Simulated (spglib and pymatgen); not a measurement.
**Nb6Fe16Si7 in Fm-3m**

Space group Fm-3m (No. 225); a = b = c = 11.152 Å, α = β = γ = 90.00°

```csv
atom,site,symmetry,x,y,z
Nb,24e,4m.m,0.0000,0.0000,0.2070
Fe,32f,.3m,0.3797,0.3797,0.3797
Fe,32f,.3m,0.1743,0.1743,0.1743
Si,24d,m.mm,0.0000,0.2500,0.2500
Si,4b,m-3m,0.5000,0.5000,0.5000
```

Problem. How many optical modes are there at Γ, of which symmetry, and which show in IR and Raman spectra?

Solution. Point group m-3m, 29 atoms in the primitive cell, 87 modes. Γ = 3A1g + 3Eg + 3T1g + 5T2g + 3A2u + 3Eu + 10T1u + 5T2u. Acoustic: T1u. IR active: 9T1u. Raman active: 3A1g + 3Eg + 5T2g. Silent: 3T1g + 3A2u + 3Eu + 5T2u. (Labels as in phonopy's character tables, standard setting.)

Structure: Materials Project mp-542995, relaxed with DFT. Worked out with spglib and pymatgen to 0.01 Å.
